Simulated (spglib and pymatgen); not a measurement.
```
CELL_PARAMETERS angstrom
      7.48506    -3.37784     0.00000
      7.48506     3.37784     0.00000
     -5.81127     0.00000    10.41896
ATOMIC_POSITIONS crystal
  Na 0.32622 0.89118 0.04116
  Na 0.67378 0.10882 0.95884
  Na 0.10882 0.67378 0.45884
  Na 0.89118 0.32622 0.54116
  B  0.16380 0.60092 0.14994
  B  0.83620 0.39908 0.85006
  B  0.39908 0.83620 0.35006
  B  0.60092 0.16380 0.64994
  Se 0.47867 0.52133 0.25000
  Se 0.52133 0.47867 0.75000
  Se 0.80410 0.44052 0.02213
  Se 0.19590 0.55948 0.97787
  Se 0.55948 0.19590 0.47787
  Se 0.44052 0.80410 0.52213
  Se 0.14892 0.37522 0.16828
  Se 0.85108 0.62478 0.83172
  Se 0.62478 0.85108 0.33172
  Se 0.37522 0.14892 0.66828
  Se 0.91434 0.91182 0.22442
  Se 0.08566 0.08818 0.77558
  Se 0.08818 0.08566 0.27558
  Se 0.91182 0.91434 0.72442
```

Convert this structure to an XYZ file.


```xyz
22
Lattice="7.4851 -3.3778 0.0000 7.4851 3.3778 0.0000 -5.8113 0.0000 10.4190" Properties=species:S:1:pos:R:3 pbc="T T T"
Na     8.8731     1.9083     0.4288
Na     0.2857    -1.9083     9.9901
Na     3.1914     1.9083     4.7806
Na     5.9675    -1.9083     5.6383
B      4.8526     1.4765     1.5622
B      4.3062    -1.4765     8.8567
B      7.2118     1.4765     3.6473
B      1.9470    -1.4765     6.7717
Se     6.0322     0.1441     2.6047
Se     3.1266    -0.1441     7.8142
Se     9.1874    -1.2281     0.2306
Se    -0.0286     1.2281    10.1884
Se     2.8770    -1.2281     4.9789
Se     6.2818     1.2281     5.4401
Se     2.9453     0.7644     1.7533
Se     6.2135    -0.7644     8.6657
Se     9.1192     0.7644     3.4562
Se     0.0397    -0.7644     6.9628
Se    12.3647    -0.0085     2.3382
Se    -3.2059     0.0085     8.0807
Se    -0.3003    -0.0085     2.8713
Se     9.4591     0.0085     7.5477
```

The structure is the DFT-relaxed one (GGA, GGA+U or r2SCAN) of Materials Project entry mp-5004. Worked out with spglib and pymatgen to 0.01 Å.
